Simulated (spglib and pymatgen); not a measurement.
Gd: cubic, a = 5.1716 Å, b = 5.1716 Å, c = 5.1716 Å, α = 90.00°, β = 90.00°, γ = 90.00°.

Problem. Compute d for (-1 3 2) and (233) and their interplanar angle.

Solution. d(-1 3 2) = 1.382 Å, d(233) = 1.103 Å, angle between normals 42.2°; both lie in the zone [3 7 -9].

Problem. Give the spacings of the planes (1 3 -1) and (3 -2 -1) and the angle between them.

Solution. d(1 3 -1) = 1.559 Å, d(3 -2 -1) = 1.382 Å, angle between normals 99.3°; both lie in the zone [-5 -2 -11].

Problem. Give the spacings of the planes (023) and (1 -2 2) and the angle between them.

Solution. d(023) = 1.434 Å, d(1 -2 2) = 1.724 Å, angle between normals 79.3°; both lie in the zone [10 3 -2].

The structure is the DFT-relaxed one (GGA, GGA+U or r2SCAN) of Materials Project entry mp-614502. Worked out with spglib and pymatgen to 0.01 Å.
